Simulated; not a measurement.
# Habitual settings against a tight run: ZrSc (P1, 2 atoms in the cell)

Self-consistent single point.

```
ZrSc
1.0
    3.28285     0.00000     0.00000
   -1.64142     2.84303     0.00000
    0.00000     0.00000     5.15501
Zr Sc
1 1
Cartesian
  1.66798   0.93122   0.01199
 -0.02655   0.01646   2.56552
```

Method of the run: LDA (PW92), PAW files made with PBE (plane waves).

Base settings: basis.ecutwfc = 420 eV; kpoints.mp_grid.grid = 8 8 5; hamiltonian.xc = lda; hamiltonian.pseudopotentials = {kind: paw} (the program's default PAW files); scf.occupations.method = cold; scf.occupations.width = 0.272 eV.

Tight run (finer mesh or higher cutoff; not a proven limit): basis.ecutwfc: 420 eV → 590 eV; kpoints.mp_grid.grid: 8 8 5 → 11 11 7; scf.convergence.dr2_threshold: default (1e-07 eV) → 1e-09 eV. It gave Fermi level (on the code's own zero) 11.05 eV; pressure -6.45 GPa; largest force (vector length) 0.095 eV/Å.

Quick runs, as changes from the base:
- A: the base itself
- B: basis.ecutwfc: 420 eV → 335 eV; kpoints.mp_grid.grid: 8 8 5 → 2 2 2; scf.occupations.method: cold → fermi_dirac
- C: kpoints.mp_grid.grid: 8 8 5 → 4 4 4; hamiltonian.xc: lda → pbesol; scf.occupations.width: 0.272 eV → 0.5 eV; scf.convergence.dr2_threshold: default (1e-07 eV) → 0.0001 eV [PBEsol]
- D: basis.ecutwfc: 420 eV → 210 eV; kpoints.mp_grid.grid: 8 8 5 → 4 4 4; scf.occupations.width: 0.272 eV → 0.136 eV; scf.convergence.dr2_threshold: default (1e-07 eV) → 0.0001 eV
- E: basis.ecutwfc: 420 eV → 295 eV; kpoints.mp_grid.grid: 8 8 5 → 4 4 4; scf.occupations.width: 0.272 eV → 0.5 eV; kpoints.mp_grid.shift: default → 0.5 0.5 0.5
- F: basis.ecutwfc: 420 eV → 250 eV; kpoints.mp_grid.grid: 8 8 5 → 1 1 1; kpoints.mp_grid.shift: default → 0.5 0.5 0.5

Energies are extrapolated to zero smearing width, which holds to low order in the width alone.

Dashes: energy of C, another energy zero.

† marks runs with another functional, U, potentials or spin treatment: their distance from the tight run is not a convergence error alone.

The count of work is k-points × plane waves × bands × iterations; it is no time. 

Pressures in the table are the program's without its Pulay estimate, at a fixed set of plane waves; the tight run's value above holds the estimate.

The starting cell comes from a database of computed structures (which also holds hypothetical and non-ambient phases and stackings), without a prior relaxation at this level. Its atoms were displaced at random from the sites of space group no. 187. In the base run, with a pressure of about -6 GPa the cell is away from its equilibrium volume at this level.

```csv
run,energy less tight (meV/atom),pressure less tight (GPa),largest miss in a force vector (eV/Å),count of work / tight
A,-2.8,-0.05,0.005,0.21
B,-508.0,-7.67,0.074,0.0065
C†,–,3.03,0.019,0.036
D,865.8,-28.49,0.018,0.012
E,21.7,-1.78,0.049,0.021
F,538.3,-29.70,0.151,0.00065
```

Among the runs at the tight run's level, the energy misses run from 2.8 to 865.8 meV/atom.

Keys are those of the program.
